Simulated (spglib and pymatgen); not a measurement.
# HoAlO3 structure problem

An unreduced description of a crystal follows.

```xyz
20
Lattice="0.0000 0.0000 -5.1452 5.3136 7.3512 5.1452 5.3136 0.0000 0.0000" Properties=species:S:1:pos:R:3 pbc="T T T"
Al     2.7556     1.7991    -2.6312
Al     5.4123     1.7991    -0.0586
Al     8.0691     5.4746     2.5140
Al     5.4123     5.4746    -0.0586
Ho    10.4313     7.3124     2.5824
Ho     7.7746     7.3124     5.0182
Ho     3.0501     3.6368     0.0098
Ho     5.7069     3.6368     2.4456
O      4.3224     2.1387     1.4618
O      2.6304     3.6368    -2.1796
O      5.5375     7.3124     0.3930
O      6.9792     5.1350     0.9936
O      1.6656     2.1387     0.9936
O      5.2871     3.6368    -0.5102
O      3.8455     1.4594    -1.1108
O      1.1887     1.4594    -1.5790
O      4.3224     5.1350     1.4618
O      6.5022     5.8143     3.5662
O      9.1590     5.8143     4.0344
O      8.1943     7.3124     2.0624
```

Determine the space group and list the independent atoms.

Orthorhombic, point group mmm, Pearson symbol oP20; the primitive cell holds 20 atoms. Sites, in one of the equivalent choices of origin:

Space group Pnma (No. 62); a = 5.314 Å, b = 7.351 Å, c = 5.145 Å, α = 90.00°, β = 90.00°, γ = 90.00°

```tsv
atom	site	symmetry	x	y	z
Ho	4c	.m.	0.0554	0.2500	0.9867
Al	4b	-1	0.0000	0.0000	0.5000
O	8d	1	0.2051	0.5462	0.2045
O	4c	.m.	0.4764	0.2500	0.0878
```

Coordinates from mp-4891 of the Materials Project (computed, not measured). Analysis: spglib and pymatgen, 0.01 Å.
